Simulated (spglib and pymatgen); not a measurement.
Space group I4/mmm (No. 139); a = b = 8.744 Å, c = 5.144 Å, α = β = γ = 90.00°

```
atom  site  symmetry       x       y       z
----  ----  --------  ------  ------  ------
Tm      2a     4/mmm  0.0000  0.0000  0.0000
Mn      8f     ..2/m  0.2500  0.2500  0.2500
Al      8i      m2m.  0.0000  0.3357  0.0000
Al      8j      m2m.  0.0000  0.2235  0.5000
```

### Question
List all atoms of the conventional cell.

### Answer
26 atoms, in fractional coordinates:

```csv
atom,x,y,z
Tm,0.0000,0.0000,0.0000
Tm,0.5000,0.5000,0.5000
Mn,0.2500,0.2500,0.2500
Mn,0.2500,0.2500,0.7500
Mn,0.2500,0.7500,0.2500
Mn,0.2500,0.7500,0.7500
Mn,0.7500,0.2500,0.2500
Mn,0.7500,0.2500,0.7500
Mn,0.7500,0.7500,0.2500
Mn,0.7500,0.7500,0.7500
Al,0.0000,0.3357,0.0000
Al,0.0000,0.6643,0.0000
Al,0.1643,0.5000,0.5000
Al,0.3357,0.0000,0.0000
Al,0.5000,0.1643,0.5000
Al,0.5000,0.8357,0.5000
Al,0.6643,0.0000,0.0000
Al,0.8357,0.5000,0.5000
Al,0.0000,0.2235,0.5000
Al,0.0000,0.7765,0.5000
Al,0.2235,0.0000,0.5000
Al,0.2765,0.5000,0.0000
Al,0.5000,0.2765,0.0000
Al,0.5000,0.7235,0.0000
Al,0.7235,0.5000,0.0000
Al,0.7765,0.0000,0.5000
```

Coordinates from mp-1103516 of the Materials Project (computed, not measured). Analysis: spglib and pymatgen, 0.01 Å.
